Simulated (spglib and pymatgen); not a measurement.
## Cr2PBrO4: a form to analyse

Space group P2₁/c (No. 14); a = 6.510 Å, b = 11.862 Å, c = 6.337 Å, α = 90.00°, β = 90.60°, γ = 90.00°

| atom | site | symmetry | x | y | z |
|---|---|---|---|---|---|
| Cr | 4e | 1 | 0.1424 | 0.6134 | 0.0057 |
| Cr | 4e | 1 | 0.4678 | 0.3949 | 0.3478 |
| P | 4e | 1 | 0.3575 | 0.1271 | 0.3657 |
| Br | 4e | 1 | 0.1281 | 0.8338 | 0.0101 |
| O | 4e | 1 | 0.3097 | 0.2489 | 0.3179 |
| O | 4e | 1 | 0.4179 | 0.0605 | 0.1623 |
| O | 4e | 1 | 0.1670 | 0.0656 | 0.4675 |
| O | 4e | 1 | 0.5408 | 0.3832 | 0.0290 |

Question: List the strongest reflections for neutron radiation (λ = 1.5401 Å).

Answer: Simulated powder pattern, neutron, λ = 1.5401 Å (kinematic, ideal powder, no thermal factors, coherent scattering alone; the 30 strongest lines at most, above 1 %, up to 2θ = 90°):

```tsv
2θ (°)	I/Imax (%)	hkl
13.59	93	(100)
15.51	34	(110)
15.84	66	(011)
28.13	40	(002)
28.40	100	(210)
29.14	34	(012)
29.86	49	(-1 3 1)
30.00	30	(131)
30.10	50	(040)
31.50	59	(102)
32.15	49	(-1 1 2)
34.56	41	(221)
40.42	60	(150)
40.56	44	(051)
41.67	52	(042)
42.39	38	(-2 2 2)
43.47	34	(013)
45.61	32	(-1 1 3)
50.68	28	(-3 0 2)
51.22	42	(302)
52.18	29	(340)
56.17	55	(252)
58.44	33	(053)
60.75	36	(114)
70.44	29	(234)
71.60	29	(-1 8 2)
73.57	29	(-3 0 4)
73.92	29	(-3 5 3)
76.47	46	(521)
76.53	61	(-2 8 2)
```

Structure: Materials Project mp-556473, relaxed with DFT. Analysis: spglib and pymatgen, 0.01 Å.
